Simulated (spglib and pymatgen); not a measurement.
Space group P6₃/mmc (No. 194); a = b = 5.4944 Å, c = 13.4000 Å, α = β = 90.00°, γ = 120.00°

| atom | site | symmetry | x | y | z |
|---|---|---|---|---|---|
| Nb | 2b | -6m2 | 0.0000 | 0.0000 | 0.2500 |
| Nb | 4f | 3m. | 0.3333 | 0.6667 | 0.0891 |
| Rh | 6h | mm2 | 0.5046 | 0.0092 | 0.2500 |
| Rh | 12k | .m. | 0.3320 | 0.1660 | 0.0825 |

Question: Which reflections appear in the electron diffraction pattern down [100]?

Answer: one of each Friedel pair, out to 0.73 1/Å (kinematic intensities, thin crystal, no double diffraction; above 0.5 % of the strongest):

| hkl | g (1/Å) | d (Å) | I (%) |
|---|---|---|---|
| 021 | 0.427 | 2.343 | 9.2 |
| 0 2 -1 | 0.427 | 2.343 | 9.2 |
| 022 | 0.446 | 2.242 | 25 |
| 0 2 -2 | 0.446 | 2.242 | 25 |
| 006 | 0.448 | 2.233 | 100 |
| 023 | 0.476 | 2.100 | 30 |
| 0 2 -3 | 0.476 | 2.100 | 30 |
| 024 | 0.516 | 1.940 | 20 |
| 0 2 -4 | 0.516 | 1.940 | 20 |
| 025 | 0.562 | 1.779 | 5.2 |
| 0 2 -5 | 0.562 | 1.779 | 5.2 |
| 027 | 0.670 | 1.491 | 4.3 |
| 0 2 -7 | 0.670 | 1.491 | 4.3 |
| 028 | 0.730 | 1.370 | 9.3 |
| 0 2 -8 | 0.730 | 1.370 | 9.3 |

The structure is the DFT-relaxed one (GGA, GGA+U or r2SCAN) of Materials Project entry mp-1191559. Analysis: spglib and pymatgen, 0.01 Å.
